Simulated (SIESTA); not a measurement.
SIESTA 5.4.2, DFT, PBE, numerical atomic orbitals DZP, PseudoDojo PBE standard norm-conserving (rewritten from UPF to PSML): ZnSnP2, atoms displaced (from the phase in space group 122, mp-4175) (P4Zn2Sn2), 8 atoms. Basis and mesh were picked for this test and aren't claimed converged.

```yaml
cell: 6.93, 6.93, 6.93 Å; 131.9, 131.9, 70.4°
distance_to_the_nearest_atom: 2.34 to 2.46 Å
task: scf
k mesh: 4×4×6
PAO.BasisSize: DZP
PAO.EnergyShift: 0.01 Ry
MeshCutoff: 300 Ry
ElectronicTemperature: 300 K
MaxSCFIterations: 200
SCF.DM.Tolerance: 0.0001
Diag.ParallelOverK: true
SolutionMethod: diagon (default)
Diag.Algorithm: Divide-and-Conquer (default)
SCF.H.Tolerance: 0.001 eV (default)
k-points: 60
basis_orbitals: 126
electrons: 88
real_space_mesh: 60×60×50
```

Settings of this run: SCF.Mixer.Method = linear, SCF.Mixer.Weight = 0.25, SCF.Mixer.History = 6, SCF.Mix = Hamiltonian, SCF.Mixer.Restart = 0, SCF.Mix.First = true; 2 ranks.

| iteration | FreeEng (eV) | dDmax | dHmax (eV) |
|---|---|---|---|
| 1 | -16158.278009 | 1.302226 | 84.531168 |
| 2 | -16402.448402 | 1.293009 | 19.631390 |
| 3 | -16413.046344 | 0.211194 | 8.191141 |
| 4 | -16414.546822 | 0.102147 | 3.265742 |
| 5 | -16414.780352 | 0.046445 | 1.300152 |
| 6 | -16414.821973 | 0.020282 | 0.524212 |
| 7 | -16414.830901 | 0.008721 | 0.231872 |
| 8 | -16414.833248 | 0.003719 | 0.147064 |
| 9 | -16414.833998 | 0.001558 | 0.100734 |
| 10 | -16414.834282 | 0.000767 | 0.069459 |
| 11 | -16414.834403 | 0.000530 | 0.048020 |
| 12 | -16414.834460 | 0.000367 | 0.033291 |
| 13 | -16414.834488 | 0.000286 | 0.023136 |
| 14 | -16414.834501 | 0.000228 | 0.016113 |
| 15 | -16414.834509 | 0.000178 | 0.011249 |
| 16 | -16414.834512 | 0.000138 | 0.007872 |
| 17 | -16414.834514 | 0.000107 | 0.005595 |
| 18 | -16414.834516 | 0.000082 | 0.004143 |
| 19 | -16414.834516 | 0.000062 | 0.003060 |
| 20 | -16414.834516 | 0.000047 | 0.002256 |
| 21 | -16414.834517 | 0.000036 | 0.001663 |
| 22 | -16414.834517 | 0.000027 | 0.001224 |
| 23 | -16414.834517 | 0.000021 | 0.000901 |

It converged after 23 SCF iterations.

Question: The cycle is slow. Which setting should be changed?

Answer: This is not unique; one that fits is SCF.Mixer.Method = Broyden (11 SCF iterations) or SCF.Mixer.Method = Pulay (12 SCF iterations), all else kept. The first change moves the result by: energy equal as printed, forces (largest component) 0.046 meV/Å, pressure under 0.001 GPa. Counts are of single runs.
